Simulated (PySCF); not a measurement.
BHN, SMILES [B]=N (connectivity only; charge and spin as stated), charge +1, multiplicity 1. Atoms are numbered in the order given.

```xyz
3

B      0.0000     0.0000     0.8155
N      0.0000     0.0000    -0.3834
H      0.0000     0.0000    -1.3933
```
Charge +1, spin multiplicity 1.

Geometry: ωB97X-D3(BJ)/def2-TZVPD. The multiplicity is an assumed one; other spin states were not compared. The isomer is the one that the SMILES or the coordinates give; other isomers of the formula were not compared.

These are ωB97X-D3(BJ)/def2-TZVPD (PySCF 2.14.0) values and carry that method's errors.

No scaling factor is applied to the harmonic values.

Modes within 1.5 cm⁻¹ of each other (mostly degenerate sets) share a row, with their intensities summed.

```json
[
 {"mode": "1–2", "ν (cm⁻¹)": "615", "IR (km/mol)": "64.3", "moving atoms (share of kinetic energy)": "H 76 %, N 19 %"},
 {"mode": "3", "ν (cm⁻¹)": "2115", "IR (km/mol)": "12.9", "moving atoms (share of kinetic energy)": "B 58 %, N 35 %"},
 {"mode": "4", "ν (cm⁻¹)": "3689", "IR (km/mol)": "454.1", "moving atoms (share of kinetic energy)": "H 89 %, N 10 %"}
]
```
